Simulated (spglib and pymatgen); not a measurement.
Simulated powder pattern, Cu Kα, λ = 1.54184 Å (kinematic, ideal powder, no thermal factors, no anomalous dispersion; the 14 strongest lines at most, above 1 %, up to 2θ = 90°):

```json
[
 {"2θ (°)": "32.84", "I/Imax (%)": "34"},
 {"2θ (°)": "36.32", "I/Imax (%)": "100"},
 {"2θ (°)": "37.19", "I/Imax (%)": "61"},
 {"2θ (°)": "37.49", "I/Imax (%)": "42"},
 {"2θ (°)": "39.31", "I/Imax (%)": "16"},
 {"2θ (°)": "39.52", "I/Imax (%)": "17"},
 {"2θ (°)": "39.60", "I/Imax (%)": "36"},
 {"2θ (°)": "40.55", "I/Imax (%)": "76"},
 {"2θ (°)": "43.29", "I/Imax (%)": "32"},
 {"2θ (°)": "45.43", "I/Imax (%)": "18"},
 {"2θ (°)": "57.96", "I/Imax (%)": "17"},
 {"2θ (°)": "63.58", "I/Imax (%)": "16"},
 {"2θ (°)": "64.76", "I/Imax (%)": "19"},
 {"2θ (°)": "75.76", "I/Imax (%)": "16"}
]
```

**Question.** To which candidate does the pattern belong?
(A) SnP, P-3m1 (No. 164), a = b = 4.1325 Å, c = 6.8765 Å, α = β = 90.00°, γ = 120.00°
(B) NdP2, P2₁/c (No. 14), a = 4.0379 Å, b = 6.5869 Å, c = 10.1448 Å, α = γ = 90.00°, β = 105.37°
(C) Nb3P, P4₂/n, origin choice 1 (No. 86), a = b = 10.1791 Å, c = 5.1340 Å, α = β = γ = 90.00°
(D) Nb3Au, Cmmm (No. 65), a = 3.4783 Å, b = 4.4121 Å, c = 9.3525 Å, α = β = γ = 90.00°

**Answer.** C, Nb3P, P4₂/n, origin choice 1 (No. 86), a = b = 10.1791 Å, c = 5.1340 Å, α = β = γ = 90.00°

Other candidates: Nb3Au, DFT-relaxed, Materials Project mp-1220645; SnP, DFT-relaxed, Materials Project mp-1218948; NdP2, DFT-relaxed, Materials Project mp-1209849.

The structure is the DFT-relaxed one (GGA, GGA+U or r2SCAN) of Materials Project entry mp-505528. (spglib and pymatgen; tolerance 0.01 Å.)
